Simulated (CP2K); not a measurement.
Converging shifted k-point meshes: LiF (I4mm, 2 atoms in the cell)

```
LiF
1.0
    2.85819     0.00000     0.00000
    1.42910     2.47526     0.00000
    1.42910     0.82509     2.33370
Li F
1 1
Direct
  0.01237   0.01237   0.98763
  0.50000   0.50000   0.50000
```

Method of the run: PBE, GPW, DZVP-MOLOPT-SR-GTH basis, GTH-PBE potentials (GTH_POTENTIALS) in CP2K 2026.2.

Base settings: CUTOFF = 550 Ry; REL_CUTOFF = 40 Ry; SMEAR/METHOD = FERMI_DIRAC; ELECTRONIC_TEMPERATURE = 580.23 K; KPOINTS/SCHEME = MONKHORST-PACK 5 5 5; XC_FUNCTIONAL = PBE; Li/BASIS_SET = DZVP-MOLOPT-SR-GTH-q3; Li/POTENTIAL = GTH-PBE-q3; F/BASIS_SET = DZVP-MOLOPT-SR-GTH-q7; F/POTENTIAL = GTH-PBE-q7.

Shifted meshes do not hold Γ, so a gap read on them misses any band edge there.

Only quantities that move along the ladder and can be compared are tabulated.

The starting cell has typed, rounded lattice constants, without a prior relaxation at this level. Its lattice was rescaled by up to half a per cent. One atom was moved a little off its site on purpose. Values carry the incompleteness of an atom-centred basis.

| KPOINTS/SCHEME | free energy less the last step's (meV/atom) | pressure (GPa) | largest difference of a force vector from the last step's (eV/Å) | gap on the mesh (eV) |
|---|---|---|---|---|
| MONKHORST-PACK 2 2 2 | -0.84 | 2.05 | 0.016 | 10.499 |
| MACDONALD 3 3 3 0.1666666667 0.1666666667 0.1666666667 | -0.05 | 2.16 | 0.001 | 9.795 |
| MONKHORST-PACK 4 4 4 | 0.02 | 2.19 | 0.000 | 9.466 |
| MACDONALD 5 5 5 0.1 0.1 0.1 | 0.02 | 2.19 | 0.000 | 9.295 |
| MONKHORST-PACK 6 6 6 | 0.00 | 2.18 | 0.000 | 9.196 |
| MACDONALD 7 7 7 0.07142857143 0.07142857143 0.07142857143 | 0.00 | 2.18 | 0.000 | 9.135 |
| MONKHORST-PACK 8 8 8 | 0.00 | 2.18 | 0.000 | 9.094 |
| MACDONALD 9 9 9 0.05555555556 0.05555555556 0.05555555556 | 0.00 | 2.18 | 0.000 | 9.065 |
| MONKHORST-PACK 10 10 10 | 0.00 | 2.18 | 0.000 | 9.045 |
| MACDONALD 11 11 11 0.04545454545 0.04545454545 0.04545454545 | 0.00 | 2.18 | 0.000 | 9.030 |
| MONKHORST-PACK 12 12 12 | 0.00 | 2.18 | 0.000 | 9.018 |
| MACDONALD 13 13 13 0.03846153846 0.03846153846 0.03846153846 | 0.00 | 2.18 | 0.000 | 9.009 |
| MACDONALD 15 15 15 0.03333333333 0.03333333333 0.03333333333 | 0.00 | 2.18 | 0.000 | 8.997 |

Coarsest KPOINTS/SCHEME that holds the free energy within 0.5 meV/atom of the last step, with all finer ones: MACDONALD 3 3 3 0.1666666667 0.1666666667 0.1666666667; the step before is off by 0.84 meV/atom.

Coarsest KPOINTS/SCHEME that holds the pressure within 0.1 GPa of the last step, with all finer ones: MACDONALD 3 3 3 0.1666666667 0.1666666667 0.1666666667; the step before is off by 0.13 GPa.
